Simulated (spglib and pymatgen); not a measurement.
Space group P4₂/nmc, origin choice 1 (No. 137); a = 5.350 Å, b = 5.350 Å, c = 7.483 Å, α = 90.00°, β = 90.00°, γ = 90.00°

```csv
atom,site,symmetry,x,y,z
Gd,2a,-4m2,0.0000,0.0000,0.0000
B,8g,.m.,0.3311,0.0000,0.3484
Rh,8g,.m.,0.0000,0.2488,0.3561
```

In the conventional cell, repeated periodically, the Rh atom at (0.0000, 0.2488, 0.3561) of the first cell is replaced by Sc; no atom relaxes.

Question: Give the symmetry of the changed crystal and its independent sites.

Answer: Monoclinic, point group m (order 2, from 16), Pearson symbol mP18. Geometry alone; nothing is said of energy. Sites in one of the equivalent settings:

Space group Pm (No. 6); a = b = 5.3505 Å, c = 7.4829 Å, α = β = γ = 90.00°

| atom | site | symmetry | x | y | z |
|---|---|---|---|---|---|
| Gd | 1a | m | 0.0000 | 0.0000 | 0.0000 |
| Gd | 1b | m | 0.5000 | 0.5000 | 0.5000 |
| B | 2c | 1 | 0.5000 | 0.1689 | 0.1516 |
| B | 1a | m | 0.3311 | 0.0000 | 0.6516 |
| B | 1a | m | 0.6689 | 0.0000 | 0.6516 |
| B | 2c | 1 | 0.0000 | 0.3311 | 0.3484 |
| B | 1b | m | 0.1689 | 0.5000 | 0.8484 |
| B | 1b | m | 0.8311 | 0.5000 | 0.8484 |
| Rh | 2c | 1 | 0.5000 | 0.2512 | 0.8561 |
| Rh | 1a | m | 0.7512 | 0.0000 | 0.3561 |
| Sc | 1a | m | 0.2488 | 0.0000 | 0.3561 |
| Rh | 2c | 1 | 0.0000 | 0.2488 | 0.6439 |
| Rh | 1b | m | 0.7488 | 0.5000 | 0.1439 |
| Rh | 1b | m | 0.2512 | 0.5000 | 0.1439 |

The structure is the DFT-relaxed one (GGA, GGA+U or r2SCAN) of Materials Project entry mp-1106078. (spglib and pymatgen; tolerance 0.01 Å.)
